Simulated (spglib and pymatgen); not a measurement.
**Cs2MoO4 in Pnma**

```cif
data_Cs8Mo4O16
_chemical_formula_sum 'Cs8 Mo4 O16'
_space_group_name_H-M_alt 'Pnma'
_space_group_IT_number 62
_space_group_name_Hall '-P 2ac 2n'
_cell_length_a 8.53672
_cell_length_b 6.53834
_cell_length_c 11.60642
_cell_angle_alpha 90.000
_cell_angle_beta 90.000
_cell_angle_gamma 90.000
loop_
_atom_site_label
_atom_site_type_symbol
_atom_site_symmetry_multiplicity
_atom_site_Wyckoff_symbol
_atom_site_fract_x
_atom_site_fract_y
_atom_site_fract_z
_atom_site_occupancy
Cs1 Cs 4 c 0.17068 0.25000 0.08448 1
Cs2 Cs 4 c 0.00975 0.75000 0.29367 1
Mo1 Mo 4 c 0.22585 0.25000 0.42102 1
O1 O 4 c 0.01920 0.25000 0.41884 1
O2 O 4 c 0.20526 0.75000 0.06528 1
O3 O 8 d 0.29714 0.02822 0.35099 1
```

Do the factor-group analysis of the Γ-point phonons.

Point group mmm, 28 atoms in the primitive cell, 84 modes. Γ = 13Ag + 8B1g + 13B2g + 8B3g + 8Au + 13B1u + 8B2u + 13B3u. Acoustic: B1u + B2u + B3u. IR active: 12B1u + 7B2u + 12B3u. Raman active: 13Ag + 8B1g + 13B2g + 8B3g. Silent: 8Au. (Labels as in phonopy's character tables, standard setting.)

Coordinates from mp-1194312 of the Materials Project (computed, not measured). By spglib and pymatgen, symprec 0.01 Å.
